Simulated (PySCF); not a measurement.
Breaking a bond: NaH, singlet.

Levels: RHF/cc-pVTZ (PySCF); UKS-B3LYP/LANL2DZ = unrestricted B3LYP/LANL2DZ, with its core potentials past Ne in PySCF; RKS-B3LYP/LANL2DZ = PySCF with restricted B3LYP/LANL2DZ, with its core potentials past Ne.

Total energies in hartree (comparable only within one method and basis):

```csv
R / Å,RHF,UKS-B3LYP/LANL2DZ,RKS-B3LYP/LANL2DZ
1.41,-162.34894,-0.71210,-0.71210
1.51,-162.36701,-0.73097,-0.73097
1.64,-162.38137,-0.74622,-0.74622
1.68,-162.38420,-0.74930,-0.74930
1.76,-162.38815,-0.75368,-0.75368
1.84,-162.39023,-0.75610,-0.75610
1.89,-162.39076,-0.75681,-0.75681
1.92,-162.39084,-0.75699,-0.75699
2.00,-162.39031,-0.75668,-0.75668
2.06,-162.38931,-0.75583,-0.75583
2.23,-162.38448,-0.75134,-0.75134
2.36,-162.37944,-0.74653,-0.74653
2.57,-162.36999,-0.73750,-0.73750
2.86,-162.35600,-0.72424,-0.72421
3.09,-162.34504,-0.71525,-0.71391
3.47,-162.32811,-0.70427,-0.69835
3.78,-162.31569,-0.69805,-0.68736
4.17,-162.30188,-0.69271,-0.67574
4.70,-162.28606,-0.68836,-0.66344
5.20,-162.27377,-0.68617,-0.65476
5.64,-162.26475,-0.68524,-0.64892
6.61,-162.24977,-0.68464,-0.64038
7.59,-162.23971,-0.68446,-0.63585
```

The restricted form behind RHF, RKS-B3LYP/LANL2DZ keeps the bonding electrons paired and can't separate into open-shell fragments. The unrestricted determinant behind UKS-B3LYP/LANL2DZ is spin-contaminated at 2.86 to 7.59 Å (<S²> up to 1.0, against 0.00 for a pure singlet).
